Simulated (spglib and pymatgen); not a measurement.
## RbMgCO3F in P-62m

```cif
data_C3F3Mg3O9Rb3
_chemical_formula_sum 'Rb3 Mg3 C3 O9 F3'
_space_group_name_H-M_alt 'P-62m'
_space_group_IT_number 189
_space_group_name_Hall 'P -6 -2'
_cell_length_a 9.17290
_cell_length_b 9.17290
_cell_length_c 4.01777
_cell_angle_alpha 90.000
_cell_angle_beta 90.000
_cell_angle_gamma 120.000
loop_
_atom_site_label
_atom_site_type_symbol
_atom_site_symmetry_multiplicity
_atom_site_Wyckoff_symbol
_atom_site_fract_x
_atom_site_fract_y
_atom_site_fract_z
_atom_site_occupancy
Rb1 Rb 3 f 0.00000 0.38255 0.00000 1
Mg1 Mg 3 g 0.28117 0.28117 0.50000 1
C1 C 2 d 0.33333 0.66667 0.50000 1
C2 C 1 b 0.00000 0.00000 0.50000 1
O1 O 6 k 0.31671 0.51768 0.50000 1
O2 O 3 g 0.85848 0.85848 0.50000 1
F1 F 3 f 0.27889 0.27889 0.00000 1
```

**Question.** How many optical modes are there at Γ, of which symmetry, and which show in IR and Raman spectra?

**Answer.** Point group -6m2, 21 atoms in the primitive cell, 63 modes. Γ = 6A1' + 6A2' + 15E' + 2A1'' + 7A2'' + 6E''. Acoustic: E' + A2''. IR active: 14E' + 6A2''. Raman active: 6A1' + 14E' + 6E''. Silent: 6A2' + 2A1''. (Labels as in phonopy's character tables, standard setting.)

**Question.** Can this crystal be polar, piezoelectric or chiral, and how many independent tensor components has it?

**Answer.** 
- Point group: -6m2
- Centre of inversion: no
- Chiral (Sohncke) group: no
- Spontaneous polarisation: forbidden
- Dielectric tensor: 2 independent; non-zero ε11, ε22, ε33
- Piezoelectric tensor: 1 independent; non-zero d11, d12, d26
- Elastic tensor: 5 independent; non-zero C11, C12, C13, C22, C23, C33, C44, C55, C66

(Cartesian frame: a along x, b in the xy plane; Voigt indices.)

Coordinates from mp-1190296 of the Materials Project (computed, not measured). Analysis: spglib and pymatgen, 0.01 Å.
